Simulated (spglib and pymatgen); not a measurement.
**Tb4In20Ni11 structure problem**

Space group C2/m (No. 12); a = 22.524 Å, b = 4.314 Å, c = 16.484 Å, α = γ = 90.00°, β = 124.00°

```json
[
 {"atom": "Tb", "site": "4i", "symmetry": "m", "x": "0.1191", "y": "0.0000", "z": "0.3304"},
 {"atom": "Tb", "site": "4i", "symmetry": "m", "x": "0.2712", "y": "0.5000", "z": "0.1757"},
 {"atom": "In", "site": "4i", "symmetry": "m", "x": "0.1153", "y": "0.0000", "z": "0.5512"},
 {"atom": "In", "site": "4i", "symmetry": "m", "x": "0.2464", "y": "0.0000", "z": "0.2899"},
 {"atom": "In", "site": "4i", "symmetry": "m", "x": "0.3877", "y": "0.0000", "z": "0.3087"},
 {"atom": "In", "site": "4i", "symmetry": "m", "x": "0.0624", "y": "0.0000", "z": "0.7888"},
 {"atom": "In", "site": "4i", "symmetry": "m", "x": "0.0105", "y": "0.0000", "z": "0.0959"},
 {"atom": "In", "site": "4i", "symmetry": "m", "x": "0.3980", "y": "0.0000", "z": "0.0096"},
 {"atom": "In", "site": "4i", "symmetry": "m", "x": "0.0406", "y": "0.5000", "z": "0.3782"},
 {"atom": "In", "site": "4i", "symmetry": "m", "x": "0.2026", "y": "0.0000", "z": "0.0021"},
 {"atom": "In", "site": "4i", "symmetry": "m", "x": "0.2967", "y": "0.0000", "z": "0.4977"},
 {"atom": "In", "site": "4i", "symmetry": "m", "x": "0.1279", "y": "0.5000", "z": "0.1951"},
 {"atom": "Ni", "site": "4i", "symmetry": "m", "x": "0.1370", "y": "0.0000", "z": "0.1029"},
 {"atom": "Ni", "site": "4i", "symmetry": "m", "x": "0.0215", "y": "0.0000", "z": "0.5973"},
 {"atom": "Ni", "site": "4i", "symmetry": "m", "x": "0.2555", "y": "0.0000", "z": "0.6193"},
 {"atom": "Ni", "site": "4i", "symmetry": "m", "x": "0.3473", "y": "0.0000", "z": "0.1210"},
 {"atom": "Ni", "site": "4i", "symmetry": "m", "x": "0.0074", "y": "0.5000", "z": "0.1968"},
 {"atom": "Ni", "site": "2d", "symmetry": "2/m", "x": "0.0000", "y": "0.5000", "z": "0.5000"}
]
```

Primitive lattice vectors (Å):
```
11.2622  -2.1568   0.0000
11.2622   2.1568   0.0000
-9.2165   0.0000  13.6662
```

**Question.** Compute the reciprocal basis b1, b2, b3 (a_i·b_j = 2π δ_ij).

**Answer.** rows in 1/Å:
```
 0.2790  -1.4566   0.1881
 0.2790   1.4566   0.1881
 0.0000   0.0000   0.4598
```

Zone volume 0.3736 Å⁻³.

**Question.** How many irreducible k-points remain of a Γ-centred 6×6×2 mesh, with time reversal?

**Answer.** 26 of 72.

Coordinates from mp-648006 of the Materials Project (computed, not measured). Worked out with spglib and pymatgen to 0.01 Å.
